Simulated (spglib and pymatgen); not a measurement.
EuBPd3 in Pm-3m

Space group Pm-3m (No. 221); a = b = c = 4.3403 Å, α = β = γ = 90.00°

| atom | site | symmetry | x | y | z |
|---|---|---|---|---|---|
| Eu | 1a | m-3m | 0.0000 | 0.0000 | 0.0000 |
| B | 1b | m-3m | 0.5000 | 0.5000 | 0.5000 |
| Pd | 3c | 4/mm.m | 0.0000 | 0.5000 | 0.5000 |

Q: Expand the sites to the full conventional cell.

A: 5 atoms, in fractional coordinates:

```
atom       x       y       z
----  ------  ------  ------
Eu    0.0000  0.0000  0.0000
B     0.5000  0.5000  0.5000
Pd    0.0000  0.5000  0.5000
Pd    0.5000  0.0000  0.5000
Pd    0.5000  0.5000  0.0000
```

Structure: Materials Project mp-20040, relaxed with DFT. Analysis: spglib and pymatgen, 0.01 Å.
